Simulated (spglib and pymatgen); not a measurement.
Nd3Ho in Pm-3m

Space group Pm-3m (No. 221); a = 5.152 Å, b = 5.152 Å, c = 5.152 Å, α = 90.00°, β = 90.00°, γ = 90.00°

```json
[
 {"atom": "Nd", "site": "3c", "symmetry": "4/mm.m", "x": "0.0000", "y": "0.5000", "z": "0.5000"},
 {"atom": "Ho", "site": "1a", "symmetry": "m-3m", "x": "0.0000", "y": "0.0000", "z": "0.0000"}
]
```

Problem. Do the factor-group analysis of the Γ-point phonons.

Solution. Point group m-3m, 4 atoms in the primitive cell, 12 modes. Γ = 3T1u + T2u. Acoustic: T1u. IR active: 2T1u. Raman active: none. Silent: T2u. (Labels as in phonopy's character tables, standard setting.)

Structure: Materials Project mp-976420, relaxed with DFT. (spglib and pymatgen; tolerance 0.01 Å.)
